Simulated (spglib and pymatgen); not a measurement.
An unreduced description of a crystal follows.

```xyz
8
Lattice="6.8825 1.8372 0.6990 -1.8564 -2.9423 -2.8397 0.0473 0.0239 -7.1575" Properties=species:S:1:pos:R:3 pbc="T T T"
Pt     5.6468     1.4408    -1.4189
Pt     6.8260     1.7591    -6.0707
Pt     4.7391    -0.0232    -6.4106
Pt     3.3561     0.8351    -2.8449
Pt     1.2692    -0.9472    -3.1849
Pt     2.4484    -0.6289    -7.8366
Ti     5.8698     0.2788    -3.9117
Ti     2.2254     0.5331    -5.3438
```

### Question
Reduce this cell to its standard setting and name the space group.

### Answer
Hexagonal, point group 6/mmm, Pearson symbol hP8; the primitive cell holds 8 atoms. Sites, in one of the equivalent choices of origin:

Space group P6₃/mmc (No. 194); a = 5.574 Å, b = 5.574 Å, c = 4.491 Å, α = 90.00°, β = 90.00°, γ = 120.00°

```json
[
 {"atom": "Ti", "site": "2d", "symmetry": "-6m2", "x": "0.6667", "y": "0.3333", "z": "0.2500"},
 {"atom": "Pt", "site": "6h", "symmetry": "mm2", "x": "0.1672", "y": "0.3344", "z": "0.2500"}
]
```

Structure: Materials Project mp-972220, relaxed with DFT. (spglib and pymatgen; tolerance 0.01 Å.)
